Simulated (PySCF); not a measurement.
Gas-phase reaction: 2 CHF2 + C2H2 (acetylene) = CH3CHF2 + 2 CF

Computed with PySCF (xtb for GFN2) and rigid-rotor harmonic-oscillator thermochemistry at 1 bar. † marks an energy on the PBE0/def2-TZVP geometry and frequencies; other levels use their own. CCSD(T) freezes the core. Open shells (unrestricted): CHF2 (multiplicity 2), CF (multiplicity 2, electronic degeneracy 4); the rest are closed-shell singlets. GFN2 has no spin-polarisation term. Spin-orbit splitting is ignored; it lowers the true energy and changes the entropy of CF. CHF2: computed as isolated molecules; such fragments, hydroxides, amides, oligomers or adducts are transient or little studied in the gas. CCSD(T) isn't extrapolated to the basis-set limit; its ΔH°(298 K) is 226.7 kJ in def2-SVP and 229.6 kJ in def2-TZVPP. The harmonic model lacks anharmonicity and excited electronic states, which grow with temperature; levels with a mode under 35 cm⁻¹ are left out. Internal rotation in CH3CHF2 is treated as a harmonic vibration of one conformer, which makes the entropy rough.

ΔH° and ΔS° at 298 K: CCSD(T)/def2-SVP† 227 kJ, -5 J/K; CCSD(T)/def2-TZVPP† 230 kJ, -5 J/K; GFN2-xTB 417 kJ, -6 J/K.

**Question.** With the heat capacities included, give log10 K (1 bar) at 1200, 1400, 1600, 2000, 2500 K from CCSD(T)/def2-SVP†, CCSD(T)/def2-TZVPP†, GFN2-xTB.

**Answer.** 
```csv
T (K),CCSD(T)/def2-SVP†,CCSD(T)/def2-TZVPP†,GFN2-xTB
1200,-10.2,-10.3,-18.7
1400,-8.8,-8.9,-16.1
1600,-7.7,-7.8,-14.1
2000,-6.2,-6.3,-11.4
2500,-5.0,-5.0,-9.2
```
